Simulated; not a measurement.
# K3BeF5 (I4/mcm): the host for defect calculations, part 2 of 3

Before any defect goes in: K3BeF5 (I4/mcm) at rest, and how it screens a charge.

Plane-wave PAW DFT, PBEsol; relaxation of the host's cell and atoms; PAW set soft_1 (the session's first sound run).

So far: The structure; Host cell relaxation. The relaxed cell has a = 7.098, c = 10.738 Å (conventional setting).

## 3. Dielectric tensors of the host

The response to a uniform electric field gives the electronic dielectric tensor.

This step: plane-wave PAW DFPT, PBEsol; dielectric tensors, Born charges and zone-centre modes of the host; PAW set soft_1.

eps/input.yaml reads:

```yaml
crystal:
  lattice:
    - [-3.5491216856, 3.5491216856, 5.3691431617]
    - [3.5491216856, -3.5491216856, 5.3691431617]
    - [3.5491216856, 3.5491216856, -5.3691431617]
  atoms:
    - { symbol: K, position: [0.1796500907, 0.6796500907, 0.8593001814] }
    - { symbol: K, position: [0.3203499093, 0.1796500907, 0.5] }
    - { symbol: K, position: [0.8203499093, 0.3203499093, 0.1406998186] }
    - { symbol: K, position: [0.6796500907, 0.8203499093, 0.5] }
    - { symbol: K, position: [0.75, 0.75, 0.0] }
    - { symbol: K, position: [0.25, 0.25, 0.0] }
    - { symbol: Be, position: [0.75, 0.25, 0.5] }
    - { symbol: Be, position: [0.25, 0.75, 0.5] }
    - { symbol: F, position: [0.711222136, 0.460807481, 0.5] }
    - { symbol: F, position: [0.039192519, 0.788777864, 0.5] }
    - { symbol: F, position: [0.460807481, 0.960807481, 0.749585345] }
    - { symbol: F, position: [0.211222136, 0.711222136, 0.250414655] }
    - { symbol: F, position: [0.5, 0.5, 0.0] }
    - { symbol: F, position: [0.0, 0.0, 0.0] }
    - { symbol: F, position: [0.788777864, 0.288777864, 0.749585345] }
    - { symbol: F, position: [0.539192519, 0.039192519, 0.250414655] }
    - { symbol: F, position: [0.288777864, 0.539192519, 0.5] }
    - { symbol: F, position: [0.960807481, 0.211222136, 0.5] }
basis:
  ecutwfc: 420
hamiltonian:
  xc: pbesol
  pseudopotentials: { kind: paw, paw: { folder: soft_1 }, xc_functional: pbe }
kpoints:
  mp_grid: { grid: [5, 5, 5] }
scf:
  occupations: { method: fixed }
  max_iter: 100
phonons:
  method: dfpt
  dielectric: true
  rigid_motions: translations
```

Launch:

```bash
$ dft run input.yaml --threads 4 --pin off --max-ram 15073MiB --backend cpu --events-out ev --progress --plain --runs-dir out
```

Numbers of over 12 decimals in the logs are rounded to 6 here.

Output:

```text
[...]
Crystal: 18 atoms, lattice volume = 270.525 Å³
Basis set: ecut = 420 eV, 5285 PW (Γ), exchange–correlation on 100×100×100 points (8 copies of the dense FFT grid, shifted against one another)
Bands: 82, of which v1, the nominal top of the filled ones, is band 64 counted from 1 (63 counted from 0)
Symmetry: 16 space group operations
k-points: 63 of 125 (irreducible under 1 space group operation, time reversal used)
[...]
SCF iter   1: F=—  HF=-17327.009732 eV  |F-HF|=—  |Δ(HF+E_count)|=         —  Δρ=1.52e-1  dr2=6.28e1  ethr=3.10e-3  ⟨swp⟩=5.8  Hψ=17644  notcnv=0  defer=872
[...]
SCF iter  13: F=-17307.340617 eV  HF=-17307.340617 eV  |F-HF|=1.09e-11  |Δ(HF+E_count)|=  1.09e-11  Δρ=9.65e-8  dr2=1.72e-11  ethr=1.00e-12  ⟨swp⟩=16.5  Hψ=35979  notcnv=0
SCF 1 converged in 13 iterations: F = -17307.340617 eV  dr2 = 1.72e-11
[...]
NSCF: frozen V_eff on 11 k-points
DFPT response loops at Γ: preconditioner auto → none (the input reference at scf.mixing.eps_inf says where Resta's filter doesn't serve); β = 0.50; Broyden in place of MSR1
SCF converged after 13 iterations
Free energy (F): -17307.340617 eV
[...]
Internal energy: -17307.340617 eV  (E = F + TS)
E sigma→0 (E₀):  -17307.340617 eV
Fermi energy:    1.935453 eV
[...]
--- Band table (eV; the first three rows and the last of 63) ---
[...]
[... further k-points left out ...]
--- Phonons (Γ-DFPT): 10 representative perturbations + reference, on 63 of 125 k-points (Σ response iterations 41) ---
  k mesh reduced under 1 symmetry operation, with k and −k counted as one. Each operation leaves every solved perturbation unchanged. A smaller set is not considered because the run solves the response to a homogeneous field
  ASR residual: 8.377e-5 → 0.000e0 eV/Å²; symmetrization residual: 4.976e-6 eV/Å²
  ASR residual per site (eV/Å²): 1.72e-5 1.72e-5 1.72e-5 1.72e-5 1.25e-5 1.25e-5 1.51e-5 1.51e-5 6.06e-5 6.06e-5 6.06e-5 6.06e-5 8.38e-5 8.38e-5 6.06e-5 6.06e-5 6.06e-5 6.06e-5
  Γ frequencies (cm⁻¹): 0.00 0.00 0.00 52.55 52.55 72.08 72.08 77.54 78.32 83.58 83.58 85.13 85.13 112.46 118.93 121.94 123.08 124.22 125.68 125.68 131.16 131.16 132.20 140.85 140.85 150.69 150.69 158.98 168.16 168.66 178.77 198.66 214.00 214.00 221.84 221.84 [...]
  ε∞ (high-frequency dielectric tensor):
        2.027412    -0.000000     0.000000
        0.000000     2.027412     0.000000
        0.000000    -0.000000     2.031146
  ε⁰ (static dielectric tensor: ions relaxed, cell fixed):
        8.116894    -0.000000     0.000000
       -0.000000     8.116894     0.000000
        0.000000     0.000000     6.671620
  ε⁰ − ε∞ (ionic part):
        6.089482    -0.000000     0.000000
       -0.000000     6.089482     0.000000
        0.000000     0.000000     4.640473
  softest optical mode at Γ: 52.55 cm⁻¹; the repairs (sum rule, projections) moved no ω² at Γ by more than (3.08 cm⁻¹)²
  Born effective charges Z* (e; rows j = field, columns β = displacement):
    site 0:
         1.19722   -0.01517    0.00000
        -0.01517    1.19722    0.00000
         0.00000   -0.00000    1.13048
    site 1:
         1.19722    0.01517    0.00000
         0.01517    1.19722    0.00000
         0.00000   -0.00000    1.13048
    site 2:
         1.19722   -0.01517    0.00000
        -0.01517    1.19722    0.00000
         0.00000   -0.00000    1.13048
    site 3:
         1.19722    0.01517    0.00000
         0.01517    1.19722    0.00000
         0.00000   -0.00000    1.13048
    site 4:
         1.15939   -0.00000    0.00000
         0.00000    1.15939    0.00000
         0.00000   -0.00000    1.22927
    site 5:
         1.15939   -0.00000    0.00000
         0.00000    1.15939    0.00000
         0.00000   -0.00000    1.22927
    site 6:
         1.64762   -0.00000    0.00000
         0.00000    1.64762    0.00000
         0.00000   -0.00000    1.81218
    site 7:
         1.64762   -0.00000    0.00000
         0.00000    1.64762    0.00000
         0.00000   -0.00000    1.81218
    site 8:
        -1.01072    0.13381   -0.15254
         0.13381   -1.01072    0.15254
        -0.15806    0.15806   -1.04561
    site 9:
        -1.01072    0.13381    0.15254
         0.13381   -1.01072   -0.15254
         0.15806   -0.15806   -1.04561
    site 10:
        -1.01072   -0.13381   -0.15254
[...]
site 11:
[...]
site 12:
[...]
site 13:
[...]
site 14:
[...]
site 15:
[...]
site 16:
[...]
site 17:
[...]
Z* charge neutrality: 5.942e-5 e pre-enforcement
  k-mesh period / interband length: 36.7 Å / 0.86 Å = 42.66 at k = (0.0000, 0.0000, 0.0000), direct gap 6.412 eV — 14 or more, which is no proof of convergence
  optical modes at Γ without the LO–TO term, one row a degenerate level:
      ω (cm⁻¹)  modes    IR ((D/Å)²/amu)
[...]
optical modes at Γ + LO–TO along q̂ = [1.0000, 0.0000, 0.0000]:
      ω (cm⁻¹)  modes    IR ((D/Å)²/amu)
[...]
optical modes at Γ + LO–TO along q̂ = [0.0000, 1.0000, 0.0000]:
      ω (cm⁻¹)  modes    IR ((D/Å)²/amu)
[...]
optical modes at Γ + LO–TO along q̂ = [0.0000, 0.0000, 1.0000]:
      ω (cm⁻¹)  modes    IR ((D/Å)²/amu)
[...]
257.65      1             9.1877
        273.76      1             0.0000
        361.01      2             0.0000
        373.10      2             0.3829
        375.12      1             0.1652
        392.52      1             0.0000
        545.52      1             0.0000
        547.09      1             0.0000
        792.00      2            40.2139
        808.52      2             0.0000
        824.53      1             0.0000
        876.04      1            26.3148
```

Run time: 14 min. Hardware: 4 threads of Arm Neoverse V2, shared host; peak memory 5.3 GiB; 57 min of CPU time.

Reading the cycles: dr2 is the Hartree energy of the density residual (eV), the measure of convergence; HF is the Harris–Foulkes estimate of the energy, which meets the free energy F at convergence.

Electronic dielectric tensor:

```
2.03 0.00 0.00
0.00 2.03 0.00
0.00 0.00 2.03
```

Static dielectric tensor:

```
8.12 0.00 0.00
0.00 8.12 0.00
0.00 0.00 6.67
```

The electronic dielectric tensor is isotropic, 2.03. The principal values of the static dielectric tensor are 6.67, 8.12 and 8.12.

## 4. Primitive cell on a dense mesh

A dense mesh gives the host's converged energy, against which the supercell's sampling is tested.

This step: plane-wave PAW DFT, PBEsol; single point of the host's primitive cell on a dense mesh; PAW set soft_1.

dense/input.yaml, as its differences from eps/input.yaml of step 3:

```diff
@@ -26,2 +26,3 @@
   ecutwfc: 420
+  xc_grid: 2
 hamiltonian:
@@ -30,9 +31,5 @@
 kpoints:
-  mp_grid: { grid: [5, 5, 5] }
+  mp_grid: { grid: [6, 6, 6] }
 scf:
-  occupations: { method: fixed }
-  max_iter: 100
-phonons:
-  method: dfpt
-  dielectric: true
-  rigid_motions: translations
+  occupations: { method: fermi_dirac, width: 0.01 }
+  max_iter: 80
```

Output:

```text
[...]
Crystal: 18 atoms, lattice volume = 270.525 Å³
Basis set: ecut = 420 eV, 5285 PW (Γ), exchange–correlation on 100×100×100 points (8 copies of the dense FFT grid, shifted against one another)
Bands: 82, of which v1, the nominal top of the filled ones, is band 64 counted from 1 (63 counted from 0)
Symmetry: 16 space group operations
[...]
k-points: 30 of 216
[...]
SCF iter   1: F=—  HF=-17327.008645 eV  |F-HF|=—  |Δ(HF+E_count)|=         —  Δρ=1.52e-1  dr2=6.23e1  ethr=3.10e-3  ⟨swp⟩=8.4  Hψ=11802  notcnv=0  defer=57
[...]
SCF iter   9: F=-17307.340720 eV  HF=-17307.340720 eV  |F-HF|=4.91e-8  |Δ(HF+E_count)|=   6.04e-6  Δρ=1.00e-5  dr2=2.54e-7  ethr=2.11e-10  ⟨swp⟩=1.0  Hψ=5973  notcnv=0
SCF 1 converged in 9 iterations: F = -17307.340720 eV  dr2 = 2.54e-7
[...]
SCF converged after 9 iterations
Free energy (F): -17307.340720 eV
[...]
Internal energy: -17307.340720 eV  (E = F + TS)
E sigma→0 (E₀):  -17307.340720 eV
Fermi energy:    5.158035 eV
[...]
```

Wall time 11 s (4 threads); peak memory 1 GiB; 43 s of CPU time.

## 5. Self-consistent run

This step: plane-wave PAW DFT, PBEsol; single point of the defect-free supercell, a test of its k-points; PAW set soft_1.

System of this step: K3BeF5 (I4/mcm). The structure is tetragonal, space group I4/mcm (No. 140). Conventional cell: a = 7.098 Å, b = 7.098 Å, c = 10.738 Å, α = 90.00°, β = 90.00°, γ = 90.00°. Nearest to K lie 8 F at 2.61 to 2.81 Å. Nearest to K lie 10 F at 2.68 to 2.95 Å. Be has 4 F at 1.56 Å nearest. Nearest to F lie 1 Be at 1.56 Å and 5 K at 2.64 to 2.95 Å. Nearest to F lie 6 K at 2.61 to 2.68 Å. Farther neighbours and most contacts between anions are not listed.

pristine.sampling/input.yaml reads:

```yaml
crystal:
  lattice:
    - [7.0982433712, 0.0, 0.0]
    - [0.0, 7.0982433712, 0.0]
    - [0.0, 0.0, 10.7382863234]
  atoms:
    - { symbol: K, position: [0.1796500907, 0.6796500907, 0.5] }
    - { symbol: K, position: [0.6796500907, 0.1796500907, 0.0] }
    - { symbol: K, position: [0.1796500907, 0.3203499093, 0.0] }
    - { symbol: K, position: [0.6796500907, 0.8203499093, 0.5] }
    - { symbol: K, position: [0.3203499093, 0.8203499093, 0.0] }
    - { symbol: K, position: [0.8203499093, 0.3203499093, 0.5] }
    - { symbol: K, position: [0.3203499093, 0.1796500907, 0.5] }
    - { symbol: K, position: [0.8203499093, 0.6796500907, 0.0] }
    - { symbol: K, position: [0.0, 0.0, 0.75] }
    - { symbol: K, position: [0.5, 0.5, 0.25] }
    - { symbol: K, position: [0.0, 0.0, 0.25] }
    - { symbol: K, position: [0.5, 0.5, 0.75] }
    - { symbol: Be, position: [0.0, 0.5, 0.25] }
    - { symbol: Be, position: [0.5, 0.0, 0.75] }
    - { symbol: Be, position: [0.0, 0.5, 0.75] }
    - { symbol: Be, position: [0.5, 0.0, 0.25] }
    - { symbol: F, position: [0.1247926725, 0.3752073275, 0.3360148085] }
    - { symbol: F, position: [0.6247926725, 0.8752073275, 0.8360148085] }
    - { symbol: F, position: [0.1247926725, 0.3752073275, 0.6639851915] }
    - { symbol: F, position: [0.6247926725, 0.8752073275, 0.1639851915] }
    - { symbol: F, position: [0.1247926725, 0.6247926725, 0.8360148085] }
    - { symbol: F, position: [0.6247926725, 0.1247926725, 0.3360148085] }
    - { symbol: F, position: [0.3752073275, 0.8752073275, 0.3360148085] }
    - { symbol: F, position: [0.8752073275, 0.3752073275, 0.8360148085] }
    - { symbol: F, position: [0.0, 0.0, 0.5] }
    - { symbol: F, position: [0.5, 0.5, 0.0] }
    - { symbol: F, position: [0.0, 0.0, 0.0] }
    - { symbol: F, position: [0.5, 0.5, 0.5] }
    - { symbol: F, position: [0.1247926725, 0.6247926725, 0.1639851915] }
    - { symbol: F, position: [0.6247926725, 0.1247926725, 0.6639851915] }
    - { symbol: F, position: [0.3752073275, 0.8752073275, 0.6639851915] }
    - { symbol: F, position: [0.8752073275, 0.3752073275, 0.1639851915] }
    - { symbol: F, position: [0.3752073275, 0.1247926725, 0.1639851915] }
    - { symbol: F, position: [0.8752073275, 0.6247926725, 0.6639851915] }
    - { symbol: F, position: [0.3752073275, 0.1247926725, 0.8360148085] }
    - { symbol: F, position: [0.8752073275, 0.6247926725, 0.3360148085] }
basis:
  ecutwfc: 420
  xc_grid: 2
hamiltonian:
  xc: pbesol
  pseudopotentials: { kind: paw, paw: { folder: soft_1 }, xc_functional: pbe }
kpoints:
  mp_grid: { grid: [1, 1, 1], shift: [0.25, 0.25, 0.25] }
scf:
  occupations: { method: fermi_dirac, width: 0.01 }
  max_iter: 80
```

Output:

```text
[...]
Crystal: 36 atoms, lattice volume = 541.049 Å³
Basis set: ecut = 420 eV, 10519 PW (Γ), exchange–correlation on 96×96×144 points (8 copies of the dense FFT grid, shifted against one another)
Bands: 164, of which v1, the nominal top of the filled ones, is band 128 counted from 1 (127 counted from 0)
Symmetry: 8 space group operations
k-points: 1
[...]
SCF iter   1: F=—  HF=-34654.025187 eV  |F-HF|=—  |Δ(HF+E_count)|=         —  Δρ=1.52e-1  dr2=1.26e2  ethr=3.10e-3  ⟨swp⟩=8.0  Hψ=764  notcnv=0  defer=10
[...]
SCF iter  10: F=-34614.681710 eV  HF=-34614.681710 eV  |F-HF|=1.40e-7  |Δ(HF+E_count)|=   3.08e-7  Δρ=9.99e-6  dr2=3.26e-7  ethr=2.11e-10  ⟨swp⟩=1.0  Hψ=393  notcnv=0
SCF 1 converged in 10 iterations: F = -34614.681710 eV  dr2 = 3.26e-7
[...]
SCF converged after 10 iterations
Free energy (F): -34614.681710 eV
[...]
Internal energy: -34614.681710 eV  (E = F + TS)
E sigma→0 (E₀):  -34614.681710 eV
Fermi energy:    5.511483 eV
[...]
```

It took 2.3 s on 4 threads; peak memory 0.71 GiB.

This step gave:

* energy over dense mesh: -7.51e-6 eV/atom

## 6. Defect free supercell relaxed from its symmetric sites

This cell, the one that will hold the defects, is built from the relaxed host. Its coarser k-points can move the atoms a little, so it is relaxed from the symmetric sites, as the reference for the test of stability.

This step: plane-wave PAW DFT, PBEsol; relaxation of the defect-free supercell from its symmetric sites; PAW set soft_1.

pristine.symmetric/input.yaml, as its differences from pristine.sampling/input.yaml of step 5:

```diff
@@ -53 +53,12 @@
   max_iter: 80
+output:
+  forces: true
+relax:
+  f_tol: 0.01
+  max_steps: 60
+  escape_saddle: false
+checkpoint:
+  write: "../pristine.symmetric.run"
+  compress: false
+  write_wavefunctions: false
+  write_every: 100000
```

Output:

```text
[...]
Crystal: 36 atoms, lattice volume = 541.049 Å³
Basis set: ecut = 420 eV, 10519 PW (Γ), exchange–correlation on 96×96×144 points (8 copies of the dense FFT grid, shifted against one another)
Bands: 164, of which v1, the nominal top of the filled ones, is band 128 counted from 1 (127 counted from 0)
Symmetry: 8 space group operations
k-points: 1
[...]
SCF iter   1: F=—  HF=-34654.025188 eV  |F-HF|=—  |Δ(HF+E_count)|=         —  Δρ=1.52e-1  dr2=1.26e2  ethr=3.10e-3  ⟨swp⟩=8.0  Hψ=764  notcnv=0  defer=10
[...]
SCF iter  10: F=-34614.681710 eV  HF=-34614.681710 eV  |F-HF|=1.41e-7  |Δ(HF+E_count)|=   3.05e-7  Δρ=1.00e-5  dr2=3.28e-7  ethr=9.77e-10  ⟨swp⟩=4.0  Hψ=444  notcnv=0
SCF 1 converged in 10 iterations: F = -34614.681710 eV  dr2 = 3.28e-7
[...]
relax step   1: F+E_penalty+E_count = -34614.68171017 eV  Δ(F+E_penalty+E_count) = +0.000e0 eV  max|allowed force component| = 5.156e-3 eV/Å  Δτ_max = 0.0000 Å  (10 SCF iters, dr2 threshold 2.50e-6 eV, accepted)
[...]
SCF iter   3: F=-34614.681710 eV  HF=-34614.681710 eV  |F-HF|=2.86e-8  |Δ(HF+E_count)|=   6.29e-9  Δρ=2.38e-6  dr2=2.50e-8  ethr=3.91e-11  ⟨swp⟩=3.0  Hψ=396  notcnv=0
SCF 2 converged in 3 iterations: F = -34614.681710 eV  dr2 = 2.50e-8
relax step   2: F+E_penalty+E_count = -34614.68171034 eV  Δ(F+E_penalty+E_count) = -1.666e-7 eV  max|allowed force component| = 5.142e-3 eV/Å  Δτ_max = 0.0000 Å  (3 SCF iters, accepted)
SCF converged after 3 iterations
Free energy (F): -34614.681710 eV
[...]
Internal energy: -34614.681710 eV  (E = F + TS)
E sigma→0 (E₀):  -34614.681710 eV
Fermi energy:    5.511452 eV
[...]
--- Forces (eV/Å), atoms counted from 1 ---
  atom   1  K     -0.00514217    -0.00514217    -0.00007852
  atom   2  K     -0.00514217    -0.00514217    -0.00007852
  atom   3  K      0.00480599    -0.00480599    -0.00000000
  atom   4  K      0.00480599    -0.00480599    -0.00000000
  atom   5  K      0.00514217     0.00514217     0.00007852
  atom   6  K      0.00514217     0.00514217     0.00007852
  atom   7  K     -0.00480599     0.00480599     0.00000000
  atom   8  K     -0.00480599     0.00480599     0.00000000
  atom   9  K      0.00003738    -0.00003738     0.00000000
  atom  10  K      0.00003738    -0.00003738     0.00000000
  atom  11  K     -0.00003738     0.00003738    -0.00000000
  atom  12  K     -0.00003738     0.00003738    -0.00000000
  atom  13  Be     0.00043038     0.00043038     0.00186669
  atom  14  Be     0.00043038     0.00043038     0.00186669
  atom  15  Be    -0.00043038    -0.00043038    -0.00186669
  atom  16  Be    -0.00043038    -0.00043038    -0.00186669
  atom  17  F     -0.00065673     0.00038868    -0.00005553
  atom  18  F     -0.00065673     0.00038868    -0.00005553
  atom  19  F     -0.00038868     0.00065673     0.00005553
  atom  20  F     -0.00038868     0.00065673     0.00005553
  atom  21  F     -0.00080877    -0.00080877    -0.00095254
  atom  22  F     -0.00080877    -0.00080877    -0.00095254
  atom  23  F      0.00107882     0.00107882    -0.00072723
  atom  24  F      0.00107882     0.00107882    -0.00072723
  atom  25  F     -0.00000000    -0.00000000     0.00000000
  atom  26  F     -0.00000000    -0.00000000     0.00000000
  atom  27  F     -0.00000000    -0.00000000     0.00000000
  atom  28  F     -0.00000000    -0.00000000     0.00000000
  atom  29  F     -0.00107882    -0.00107882     0.00072723
  atom  30  F     -0.00107882    -0.00107882     0.00072723
  atom  31  F      0.00080877     0.00080877     0.00095254
  atom  32  F      0.00080877     0.00080877     0.00095254
  atom  33  F      0.00065673    -0.00038868     0.00005553
  atom  34  F      0.00065673    -0.00038868     0.00005553
  atom  35  F      0.00038868    -0.00065673    -0.00005553
  atom  36  F      0.00038868    -0.00065673    -0.00005553
  max |Σ_I F_I| component: 2.60e-18 eV/Å
--- Relaxed structure (2 steps of the walk, 2 accepted, 0 SCFs on fresh bases) ---
  F+E_penalty+E_count = -34614.68171034 eV   max|allowed force component| = 5.142e-3 eV/Å
  atoms:
    - { symbol: K, position: [0.1796500907, 0.679650, 0.5] }
    - { symbol: K, position: [0.679650, 0.1796500907, 0.0] }
    - { symbol: K, position: [0.1796500907, 0.320350, 0.0] }
    - { symbol: K, position: [0.679650, 0.8203499093, 0.5] }
    - { symbol: K, position: [0.320350, 0.8203499093, 0.0] }
    - { symbol: K, position: [0.8203499093, 0.320350, 0.5] }
    - { symbol: K, position: [0.320350, 0.1796500907, 0.5] }
    - { symbol: K, position: [0.8203499093, 0.679650, 0.0] }
    - { symbol: K, position: [0.0, 0.0, 0.750000] }
    - { symbol: K, position: [0.500000, 0.500000, 0.25] }
    - { symbol: K, position: [0.0, 0.0, 0.25] }
    - { symbol: K, position: [0.500000, 0.500000, 0.750000] }
    - { symbol: Be, position: [0.0, 0.500000, 0.25] }
    - { symbol: Be, position: [0.500000, 0.0, 0.750000] }
    - { symbol: Be, position: [0.0, 0.500000, 0.750000] }
    - { symbol: Be, position: [0.500000, 0.0, 0.25] }
    - { symbol: F, position: [0.124793, 0.375207, 0.3360148085] }
    - { symbol: F, position: [0.624793, 0.875207, 0.8360148085] }
    - { symbol: F, position: [0.124793, 0.375207, 0.6639851915] }
    - { symbol: F, position: [0.624793, 0.875207, 0.1639851915] }
    - { symbol: F, position: [0.124793, 0.624793, 0.8360148085] }
    - { symbol: F, position: [0.624793, 0.124793, 0.3360148085] }
    - { symbol: F, position: [0.375207, 0.875207, 0.3360148085] }
    - { symbol: F, position: [0.875207, 0.375207, 0.8360148085] }
    - { symbol: F, position: [0.0, 0.0, 0.5] }
    - { symbol: F, position: [0.500000, 0.500000, 0.0] }
    - { symbol: F, position: [0.0, 0.0, 0.0] }
    - { symbol: F, position: [0.500000, 0.500000, 0.5] }
    - { symbol: F, position: [0.124793, 0.624793, 0.1639851915] }
    - { symbol: F, position: [0.624793, 0.124793, 0.6639851915] }
    - { symbol: F, position: [0.375207, 0.875207, 0.6639851915] }
    - { symbol: F, position: [0.875207, 0.375207, 0.1639851915] }
    - { symbol: F, position: [0.375207, 0.124793, 0.1639851915] }
    - { symbol: F, position: [0.875207, 0.624793, 0.6639851915] }
    - { symbol: F, position: [0.375207, 0.124793, 0.8360148085] }
    - { symbol: F, position: [0.875207, 0.624793, 0.3360148085] }
```

The job ended after 3.1 s (4 threads; peak memory 0.73 GiB; 11 s of CPU time).

No atom moved by 0.005 Å in the relaxation.

(Part 2 of 3 ends here.)

[Logs are printed without paths, hosts, clocks, repeated set-up lines and the standing remarks that a program may print on its own settings, such as how far it seeks lower states.]

[Hosts, paths, dates, database ids (printed as entryN), source tags and the programs' standing remarks are cut or masked in the printed files.]

[Runs of the host that timed out are not shown.]

[For some hosts the program warned that the k-mesh of the response run may be too coarse for force constants and the static dielectric constant; such warnings are not always shown.]
